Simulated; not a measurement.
## Worked example: self-consistent single point of Bi₂SeO₂ (I4/mmm, 5 atoms in the cell) in the unnamed code

Method of the run: PBE0, default PAW files made with PBE (plane waves; the unnamed code).

The input file:

Input for the unnamed code:
```yaml
crystal:
  lattice:
    - [-1.916285, 1.916285, 6.032055]
    - [1.916285, -1.916285, 6.032055]
    - [1.916285, 1.916285, -6.032055]
  atoms:
    - { symbol: Bi, position: [0.352730, 0.352730, 0.000000] }
    - { symbol: Bi, position: [0.647270, 0.647270, 0.000000] }
    - { symbol: Se, position: [0.000000, 0.000000, 0.000000] }
    - { symbol: O, position: [0.250000, 0.750000, 0.500000] }
    - { symbol: O, position: [0.750000, 0.250000, 0.500000] }
basis:
  ecutwfc: 30.9 Ry
kpoints:
  mp_grid:
    grid: [4, 4, 4]
hamiltonian:
  xc: pbe0
  pseudopotentials:
    kind: paw
scf:
  occupations:
    method: gaussian
    width: 0.0037 Ry
output:
  forces: true
  eigenvalues: true
  stress: true
```

Output, abridged:

```
WARN output.stress: scf.convergence.dr2_threshold = 1e-7 eV (the SCF's general default) is looser than the 5e-10 eV advised for a printed stress (1e-10 eV for …
WARN output.stress: scf.exx.energy_threshold = 1e-6 eV is looser than the 5e-8 eV advised for a stress under a hybrid functional (1e-8 eV for each atom of the …
WARN dft: RAYON_NUM_THREADS=1 ignored (pool sized by the plan → 1); use --threads N
basis.fft_grid_basis auto: the FFT boxes are laid along the combinations [[1, 0, 1], [0, 1, 1], [0, 0, 1]] of the cell's own vectors, 3.833, 3.833 and 6.613 Å …
Pseudopotentials: kind: paw
Pseudopotential: Bi, paw, valence charge 15
Pseudopotential: Se, paw, valence charge 16
Pseudopotential: O, paw, valence charge 6
Crystal: 5 atoms, lattice volume = 88.602 Å³
Basis set: ecut = 420.4159175005146 eV, 1713 PW (Γ), FFT grids on a1+a3, a2+a3, a3, exchange–correlation on 54×54×90 points (8 copies of the dense FFT grid, shifted against one another)
Bands: 35, of which v1, the nominal top of the filled ones, is band 29 counted from 1 (28 counted from 0)
Symmetry: 16 space group operations
Space group: I4/mmm (ITA 139), of the structure as read, at distance tolerance 4.5e-5 Å
k-points: 13 of 64
PAW frozen core: Bi, regenerated for the run's functional, and the local potential with it
PAW frozen core: Se, regenerated for the run's functional, and the local potential with it
PAW frozen core: O, regenerated for the run's functional, and the local potential with it
Initial density: superposition of atomic densities (neutral atoms: chi_scale 0, normalization atom), corrected by the library's trained network
Initial wavefunctions: pseudopotential atomic-orbital guess
Eigensolver: davidson
Functional: x = pbe(κ = 0.804, μ = 0.2195149727645171), c = pbe(β = 0.06672455060314922), warm-up for x = 0.75 pbe(κ = 0.804, μ = 0.2195149727645171) + 0.25 exact, c = pbe(β = 0.06672455060314922)
   [... inner SCF lines left out ...]
SCF 1 stopped early in 4 iterations: F = -31396.652337 eV  dr2 = 2.29e-6
Functional: x = 0.75 pbe(κ = 0.804, μ = 0.2195149727645171) + 0.25 exact, c = pbe(β = 0.06672455060314922)
Exchange kernel: α = 0.2500, full range, Wigner–Seitz truncation, v(0) = 10671.1008 eV·Å³, q-mesh 4×4×4, nearest image of the exchange supercell L = 15.33 Å, …
SCF 2 stopped early in 7 iterations: F = -31398.800286 eV  dr2 = 1.12e-5
hybrid outer 1: dexx = +3.085e-2 eV, tail = 1.16e-4 eV
Exchange kernel: α = 0.2500, full range, Wigner–Seitz truncation, v(0) = 10671.1008 eV·Å³, q-mesh 4×4×4, nearest image of the exchange supercell L = 15.33 Å, …
SCF 3 converged in 5 iterations: F = -31398.799900 eV  dr2 = 7.06e-10
hybrid outer 2: dexx = +2.176e-6 eV, tail = 4.22e-8 eV, Δε = 4.07e-3 eV (about 1.04e-4 eV left of the loop's levels), ΔF = 4.13e-3 eV/Å (tail 7.41e-4)
hybrid SCF converged: 2 outer / 12 inner (+4 warm-up), last move |dexx| = 2.18e-6 eV, tail = 4.22e-8 eV
Stability not checked (fock_operator)
Free energy (F): -31398.799901 eV
Frozen-core exchange: fock
Harris-Foulkes:  -31398.799901 eV  (|F-HF|=8.73e-11)
Internal energy: -31398.799901 eV  (E = F + TS)
E sigma→0 (E₀):  -31398.799901 eV
Fermi energy:    11.839618 eV
--- Per-component energies (eV) ---
  E_band       = -581.022234
  E_kinetic    = 1074.595035
  E_local      = -5423.729174  (includes V_loc(G=0)·N_el)
  E_nonlocal   = 630.676432
  E_hartree    = 2147.688288
  E_xc         = -430.368751
  E_vxc        = -447.314474  (∫ρ·V_xc dr)
  E_exx        = -201.224920  (= α·E_x^exact, valence–valence)
  E_paw        = -23483.332696  (= ΣΔE_a)
  E_vpaw       = -308.180529  (= ΣTr[D̂ρ^β])
  E_aug_tail   = 0.003501  (compensation charges beyond the density's cutoff)
  E_ewald      = -5712.339659
  E_core_change = -0.767956  (= ΣΔE_core)
  E_smearing   = -0.000000  (= −TS)
  E_closure    = -0.000001  (closes the sum)
  Σ components = -31398.799901   (vs F -31398.799901, Δ=0.00e0)
--- Forces (eV/Å), atoms counted from 1 ---
  atom   1  Bi    -0.00000000     0.00000000     0.42843147
  atom   2  Bi     0.00000000    -0.00000000    -0.42843147
  atom   3  Se    -0.00000000    -0.00000000    -0.00000000
  atom   4  O      0.00000000     0.00000000    -0.00000000
  atom   5  O     -0.00000000     0.00000000     0.00000000
  max |Σ_I F_I| component: 1.73e-18 eV/Å
--- Stress (GPa, compression-positive) ---
        4.585274      -0.000000       0.000000
       -0.000000       4.585274       0.000000
        0.000000       0.000000       4.076035
  P = ⅓ Tr σ = 4.4155 GPa (44.155 kbar)
  The stress holds the Pulay correction. Without it, at fixed plane waves, as pw.x and ABINIT print it: P = 4.1803 GPa
--- Band table (eV; the first three rows and the last of 13) ---
  k-point 0: bands = ["-38.9228", "-38.9228", "-38.9223", "-38.9197", "-38.9177", "-14.2987", "-13.9787", "-13.9698", "-13.9698", "-13.9327", "-13.9159", "-13.8950", "-13.8950", "-13.8752", "-13.8414", "-11.4484", "-8.4853", "-2.8050", "-1.1165", [...]
  k-point 1: bands = ["-38.9229", "-38.9229", "-38.9222", "-38.9196", "-38.9174", "-14.2727", "-14.1338", "-13.9452", "-13.9430", "-13.9302", "-13.9244", "-13.8934", "-13.8858", "-13.8777", "-13.8558", "-10.5178", "-8.9612", "-2.0417", "-0.9425", [...]
  k-point 2: bands = ["-38.9229", "-38.9229", "-38.9221", "-38.9197", "-38.9170", "-14.2967", "-14.2788", "-13.9365", "-13.9134", "-13.8939", "-13.8875", "-13.8781", "-13.8766", "-13.8714", "-13.8435", "-9.4120", "-9.4015", "-1.4508", "-1.1345", [...]
  k-point 12: bands = ["-38.9228", "-38.9228", "-38.9223", "-38.9197", "-38.9177", "-14.3011", "-13.9886", "-13.9886", "-13.9761", "-13.9741", "-13.8757", "-13.8757", "-13.8740", "-13.8732", "-13.8434", "-11.4293", "-8.4856", "-3.4860", "0.5274", [...]
```

The run converged, with 16 iterations in all over 3 SCF loops.

The starting cell comes from a database of computed structures (which also holds hypothetical and non-ambient phases and stackings), without a prior relaxation at this level. Its lattice was rescaled by a random factor within 2.5 % of one. Spin-orbit coupling is off. With a pressure of about 4 GPa the cell is away from its equilibrium volume at this level. The unnamed code's pressure includes its estimate of the finite-basis (Pulay) stress.

Cost on one core of a shared machine: roughly 70 s.
